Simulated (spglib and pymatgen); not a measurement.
**Ba11(Cd4Bi7)2 in P-1**

Space group P-1 (No. 2); a = 5.018 Å, b = 14.614 Å, c = 17.215 Å, α = 88.56°, β = 90.00°, γ = 80.19°

```tsv
atom	site	symmetry	x	y	z
Ba	2i	1	0.2503	0.4948	0.2963
Ba	2i	1	0.3815	0.2353	0.8400
Ba	2i	1	0.1469	0.7107	0.5345
Ba	2i	1	0.3470	0.3100	0.0998
Ba	2i	1	0.0059	0.9825	0.3658
Ba	1d	-1	0.5000	0.0000	0.0000
Cd	2i	1	0.1953	0.5973	0.0410
Cd	2i	1	0.3689	0.2546	0.6117
Cd	2i	1	0.4001	0.1886	0.3151
Cd	2i	1	0.9436	0.1217	0.1585
Bi	2i	1	0.4394	0.1145	0.4823
Bi	2i	1	0.0901	0.8128	0.0125
Bi	2i	1	0.8467	0.2987	0.2615
Bi	2i	1	0.1330	0.7403	0.3011
Bi	2i	1	0.7369	0.5151	0.1170
Bi	2i	1	0.2710	0.4577	0.5392
Bi	2i	1	0.4936	0.0196	0.2091
```

Question: Expand the sites to the full conventional cell.

Answer: 33 atoms, in fractional coordinates:

```json
[
 {"atom": "Ba", "x": "0.2503", "y": "0.4948", "z": "0.2963"},
 {"atom": "Ba", "x": "0.7497", "y": "0.5052", "z": "0.7037"},
 {"atom": "Ba", "x": "0.3815", "y": "0.2353", "z": "0.8400"},
 {"atom": "Ba", "x": "0.6185", "y": "0.7647", "z": "0.1600"},
 {"atom": "Ba", "x": "0.1469", "y": "0.7107", "z": "0.5345"},
 {"atom": "Ba", "x": "0.8531", "y": "0.2893", "z": "0.4655"},
 {"atom": "Ba", "x": "0.3470", "y": "0.3100", "z": "0.0998"},
 {"atom": "Ba", "x": "0.6530", "y": "0.6900", "z": "0.9002"},
 {"atom": "Ba", "x": "0.0059", "y": "0.9825", "z": "0.3658"},
 {"atom": "Ba", "x": "0.9941", "y": "0.0175", "z": "0.6342"},
 {"atom": "Ba", "x": "0.5000", "y": "0.0000", "z": "0.0000"},
 {"atom": "Cd", "x": "0.1953", "y": "0.5973", "z": "0.0410"},
 {"atom": "Cd", "x": "0.8047", "y": "0.4027", "z": "0.9590"},
 {"atom": "Cd", "x": "0.3689", "y": "0.2546", "z": "0.6117"},
 {"atom": "Cd", "x": "0.6311", "y": "0.7454", "z": "0.3883"},
 {"atom": "Cd", "x": "0.4001", "y": "0.1886", "z": "0.3151"},
 {"atom": "Cd", "x": "0.5999", "y": "0.8114", "z": "0.6849"},
 {"atom": "Cd", "x": "0.0564", "y": "0.8783", "z": "0.8415"},
 {"atom": "Cd", "x": "0.9436", "y": "0.1217", "z": "0.1585"},
 {"atom": "Bi", "x": "0.4394", "y": "0.1145", "z": "0.4823"},
 {"atom": "Bi", "x": "0.5606", "y": "0.8855", "z": "0.5177"},
 {"atom": "Bi", "x": "0.0901", "y": "0.8128", "z": "0.0125"},
 {"atom": "Bi", "x": "0.9099", "y": "0.1872", "z": "0.9875"},
 {"atom": "Bi", "x": "0.1533", "y": "0.7013", "z": "0.7385"},
 {"atom": "Bi", "x": "0.8467", "y": "0.2987", "z": "0.2615"},
 {"atom": "Bi", "x": "0.1330", "y": "0.7403", "z": "0.3011"},
 {"atom": "Bi", "x": "0.8670", "y": "0.2597", "z": "0.6989"},
 {"atom": "Bi", "x": "0.2631", "y": "0.4849", "z": "0.8830"},
 {"atom": "Bi", "x": "0.7369", "y": "0.5151", "z": "0.1170"},
 {"atom": "Bi", "x": "0.2710", "y": "0.4577", "z": "0.5392"},
 {"atom": "Bi", "x": "0.7290", "y": "0.5423", "z": "0.4608"},
 {"atom": "Bi", "x": "0.4936", "y": "0.0196", "z": "0.2091"},
 {"atom": "Bi", "x": "0.5064", "y": "0.9804", "z": "0.7909"}
]
```

Structure: Materials Project mp-607525, relaxed with DFT. (spglib and pymatgen; tolerance 0.01 Å.)
